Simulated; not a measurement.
Worked example: self-consistent single point of GaAs (R3m, 2 atoms in the cell) in the unnamed code.

Method of the run: PBEsol, PAW files made with PBE (plane waves; the unnamed code).

The change in words: lattice scaled by 0.98; kpoints.mp_grid.grid: 8 8 8 → 7 7 7. Reference geometry:
```
GaAs
1.0
    0.00000     2.83913     2.83913
    2.83913     0.00000     2.83913
    2.83913     2.83913     0.00000
Ga As
1 1
Direct
  0.00508   0.00508   0.00508
  0.25000   0.25000   0.25000
```

Reference input (self-consistent single point, DFT, PBEsol, plane waves, PAW files made with PBE): basis.ecutwfc = 420 eV; kpoints.mp_grid.grid = 8 8 8; hamiltonian.xc = pbesol; hamiltonian.pseudopotentials = {kind: paw} (the program's default PAW files); scf.occupations.method = fermi_dirac; scf.occupations.width = 0.02 eV. This run's input differs from it in these lines:

Input for the unnamed code:
```diff
@@ -3,5 +3,5 @@
   lattice:
-    - [0.000000, 2.839125, 2.839125]
-    - [2.839125, 0.000000, 2.839125]
-    - [2.839125, 2.839125, 0.000000]
+    - [0.000000, 2.782342, 2.782342]
+    - [2.782342, 0.000000, 2.782342]
+    - [2.782342, 2.782342, 0.000000]
   atoms:
@@ -13,3 +13,3 @@
   mp_grid:
-    grid: [8, 8, 8]
+    grid: [7, 7, 7]
 hamiltonian:
```

Log, with long lists cut:

```
SCF iter   1: F=—  HF=-8556.935819 eV  |F-HF|=—  |Δ(HF+E_count)|=         —  Δρ=4.44e-2  dr2=4.85e-1  ethr=3.10e-3  ⟨swp⟩=6.0  Hψ=3954  notcnv=0
all-band conjugate gradients solve this SCF's bands
preconditioner: auto → none
SCF iter   2: F=—  HF=-8556.838510 eV  |F-HF|=—  |Δ(HF+E_count)|=   9.73e-2  Δρ=1.93e-2  dr2=8.72e-2  ethr=1.73e-3  ⟨swp⟩=2.0  Hψ=1320  notcnv=0
SCF iter   3: F=—  HF=-8556.823635 eV  |F-HF|=—  |Δ(HF+E_count)|=   1.49e-2  Δρ=4.36e-3  dr2=4.06e-3  ethr=3.11e-4  ⟨swp⟩=2.2  Hψ=1380  notcnv=0
SCF iter   4: F=—  HF=-8556.820234 eV  |F-HF|=—  |Δ(HF+E_count)|=   3.40e-3  Δρ=8.14e-4  dr2=1.15e-4  ethr=1.45e-5  ⟨swp⟩=2.0  Hψ=1365  notcnv=0
SCF iter   5: F=—  HF=-8556.820277 eV  |F-HF|=—  |Δ(HF+E_count)|=   4.34e-5  Δρ=1.89e-4  dr2=1.26e-5  ethr=4.12e-7  ⟨swp⟩=2.0  Hψ=1409  notcnv=0
SCF iter   6: F=—  HF=-8556.820276 eV  |F-HF|=—  |Δ(HF+E_count)|=   9.17e-7  Δρ=5.25e-5  dr2=8.67e-7  ethr=4.51e-8  ⟨swp⟩=2.0  Hψ=1408  notcnv=0
SCF iter   7: F=-8556.820276 eV  HF=-8556.820276 eV  |F-HF|=3.76e-9  |Δ(HF+E_count)|=   6.15e-8  Δρ=1.10e-5  dr2=2.57e-8  ethr=3.57e-10  ⟨swp⟩=6.2  Hψ=4172  notcnv=0
SCF 1 converged in 7 iterations: F = -8556.820276 eV  dr2 = 2.57e-8
Free energy (F): -8556.820276 eV
Internal energy: -8556.820276 eV  (E = F + TS)
E sigma→0 (E₀):  -8556.820276 eV
Fermi energy:    8.897908 eV
--- Forces (eV/Å), atoms counted from 1 ---
  atom   1  Ga    -0.31851778    -0.31851778    -0.31851778
  atom   2  As     0.31851061     0.31851061     0.31851061
--- Stress (GPa, compression-positive) ---
        4.016408       1.035475       1.035475
        1.035475       4.016408       1.035475
        1.035475       1.035475       4.016408
  P = ⅓ Tr σ = 4.0164 GPa (40.164 kbar)
  The stress holds the Pulay correction. Without it, at fixed plane waves, as pw.x and ABINIT print it: P = 3.9857 GPa
```

The run converged in 7 iterations. Against the reference run the free energy goes up by 16.3 meV/atom, the pressure goes from -0.62 to 4.02 GPa, the largest force goes from 0.485 to 0.552 eV/Å and the gap on the mesh goes from 0.262 to 0.714 eV.

The starting cell has typed, rounded lattice constants, without a prior relaxation at this level. Its lattice was rescaled by up to half a per cent. One atom was moved a little off its site on purpose. For this run, on top of that: lattice scaled by 0.98. With a pressure of about 4 GPa the cell is away from its equilibrium volume at this level. The unnamed code's pressure includes its estimate of the finite-basis (Pulay) stress.
